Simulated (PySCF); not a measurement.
FSi, SMILES F[Si] (connectivity only; charge and spin as stated), neutral, multiplicity 2.

Geometry optimised at PBE0-D3(BJ)/def2-TZVPD.

Method: SMD-ωB97X/6-31G* (PySCF).

Solvation free energies are E(SMD) − E(gas) at the gas-phase geometry, for 1 M in both phases. In vacuum the dipole moment is 0.85 D.

### Question
Estimate the solvation free energies in water, ethanol, 2-propanol. (Estimate from the structure and the level; the computed values follow.)

### Answer

| solvent | ΔG(solv) (kcal/mol) | its non-electrostatic (CDS) part | dipole (D) |
|---|---|---|---|
| water | -0.9 | 0.8 | 1.02 |
| ethanol | -2.2 | -0.6 | 1.01 |
| 2-propanol | -2.3 | -0.7 | 1.01 |
